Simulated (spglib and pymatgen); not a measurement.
## Mg₃Cd structure problem

```cif
data_Cd2Mg6
_chemical_formula_sum 'Mg6 Cd2'
_space_group_name_H-M_alt 'Imm2'
_space_group_IT_number 44
_space_group_name_Hall 'I 2 -2'
_cell_length_a 3.19357
_cell_length_b 10.06335
_cell_length_c 5.38010
_cell_angle_alpha 90.000
_cell_angle_beta 90.000
_cell_angle_gamma 90.000
loop_
_atom_site_label
_atom_site_type_symbol
_atom_site_symmetry_multiplicity
_atom_site_Wyckoff_symbol
_atom_site_fract_x
_atom_site_fract_y
_atom_site_fract_z
_atom_site_occupancy
Mg1 Mg 2 b 0.50000 0.00000 0.15803 1
Mg2 Mg 4 d 0.00000 0.25524 0.00354 1
Cd1 Cd 2 a 0.00000 0.00000 0.66822 1
```

Question: Which lines does a powder of this crystal give with Fe Kα radiation (λ = 1.93735 Å)?

Answer: Simulated powder pattern, Fe Kα, λ = 1.93735 Å (kinematic, ideal powder, no thermal factors, no anomalous dispersion; the 30 strongest lines at most, above 1 %, up to 2θ = 90°):

```tsv
2θ (°)	I/Imax (%)	hkl
22.20	46	(020)
23.56	81	(011)
37.11	25	(110)
39.79	20	(031)
41.31	37	(101)
42.21	18	(002)
45.29	35	(040)
47.39	100	(121)
48.20	46	(022)
49.52	13	(130)
57.44	15	(112)
61.84	6.7	(051)
62.96	22	(141)
63.63	11	(042)
66.55	4.8	(013)
67.05	9.1	(132)
69.35	3.5	(150)
70.56	2.1	(060)
74.69	8.2	(200)
75.54	3.9	(033)
76.56	15	(103)
79.06	3.1	(220)
79.59	6.1	(211)
80.89	5.8	(123)
84.64	5.8	(152)
85.18	19	(161)
85.78	9.1	(062)
88.15	4.6	(231)
88.44	2.1	(071)
89.73	4.6	(202)
```

Coordinates from mp-1039426 of the Materials Project (computed, not measured). By spglib and pymatgen, symprec 0.01 Å.
